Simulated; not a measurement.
How far to go with the plane-wave cutoff: ScAgSe2 (P3m1, 4 atoms in the cell)

```
CELL_PARAMETERS angstrom
      3.92511     0.00000     0.00000
     -1.96255     3.39924     0.00000
      0.00000     0.00000     6.64346
ATOMIC_POSITIONS crystal
  Sc 0.00000 0.00000 0.00753
  Ag 0.00000 0.00000 0.50000
  Se 0.33333 0.66667 0.23212
  Se 0.66667 0.33333 0.76788
```

Method: PBEsol, default PAW files made with PBE (plane waves).

Base settings: basis.ecutwfc = 420 eV; kpoints.mp_grid.grid = 7 7 4; hamiltonian.xc = pbesol; hamiltonian.pseudopotentials = {kind: paw} (the program's default PAW files); scf.occupations.method = fixed.

The second cell is the first with its lattice scaled by 0.98.

The mesh stays at the base's, so the ladder's end is converged at best in this setting alone.

The first pressure column holds the program's estimate of the finite-basis (Pulay) stress, which hides part of the cutoff error; the other is without it.

Only quantities that move along the ladder and can be compared are tabulated.

The count of work is k-points × plane waves × bands × iterations; it is no time. 

The starting cell comes from a database of computed structures (which also holds hypothetical and non-ambient phases and stackings), without a prior relaxation at this level. Its lattice was rescaled by up to half a per cent. One atom was moved a little off its site on purpose. In the base run, with a pressure of about -4 GPa the cell is away from its equilibrium volume at this level.

| basis.ecutwfc | free energy less the last step's (meV/atom) | energy of the compressed cell less the first (meV/atom) | pressure (GPa) | pressure without the Pulay estimate (GPa) | largest difference of a force vector from the last step's (eV/Å) | count of work / last |
|---|---|---|---|---|---|---|
| 145 eV | 31443.57 | -400.20 | -12.41 | -748.14 | 0.580 | 0.065 |
| 170 eV | 13441.63 | -133.93 | -0.15 | -385.80 | 0.199 | 0.075 |
| 190 eV | 6664.78 | -40.20 | -4.07 | -223.16 | 0.093 | 0.096 |
| 210 eV | 3156.66 | -8.14 | -3.84 | -125.45 | 0.056 | 0.094 |
| 230 eV | 1443.41 | -12.79 | -3.24 | -69.24 | 0.208 | 0.11 |
| 250 eV | 603.82 | -10.19 | -3.56 | -36.33 | 0.093 | 0.10 |
| 295 eV | 63.58 | -16.28 | -3.98 | -9.02 | 0.005 | 0.16 |
| 335 eV | 5.69 | -16.75 | -4.03 | -4.60 | 0.001 | 0.17 |
| 380 eV | 1.18 | -16.70 | -4.03 | -4.04 | 0.000 | 0.24 |
| 420 eV | 0.91 | -16.73 | -4.03 | -4.05 | 0.000 | 0.27 |
| 460 eV | 0.51 | -16.75 | -4.03 | -4.05 | 0.000 | 0.31 |
| 505 eV | 0.30 | -16.76 | -4.03 | -4.04 | 0.000 | 0.36 |
| 565 eV | 0.21 | -16.76 | -4.03 | -4.04 | 0.000 | 0.42 |
| 630 eV | 0.12 | -16.77 | -4.03 | -4.04 | 0.000 | 0.49 |
| 735 eV | 0.07 | -16.77 | -4.03 | -4.04 | 0.000 | 0.62 |
| 840 eV | 0.03 | -16.77 | -4.03 | -4.04 | 0.000 | 0.76 |
| 1010 eV | 0.00 | -16.78 | -4.03 | -4.04 | 0.000 | 1.0 |

Coarsest basis.ecutwfc that holds the energy of the compressed cell less the first within 2 meV/atom of the last step, with all finer ones: 295 eV, at 0.16 of the last step's count of work; the step before is off by 6.6 meV/atom.

Coarsest basis.ecutwfc that holds the forces within 0.02 eV/Å of the last step, with all finer ones: 295 eV, at 0.16 of the last step's count of work; the step before is off by 0.093 eV/Å.

Coarsest basis.ecutwfc that holds the pressure within 0.1 GPa of the last step, with all finer ones: 295 eV, at 0.16 of the last step's count of work; the step before is off by 0.48 GPa.

The energy difference between the two cells stays within 1 meV/atom of the last step's from 295 eV on, the total only from 420 eV on: much of the error is common to both cells and cancels.

At the lowest cutoff the pressure without the Pulay estimate lies 744 GPa under the last step's, the usual sign of Pulay stress in an incomplete plane-wave basis.

Keys are those of the program.
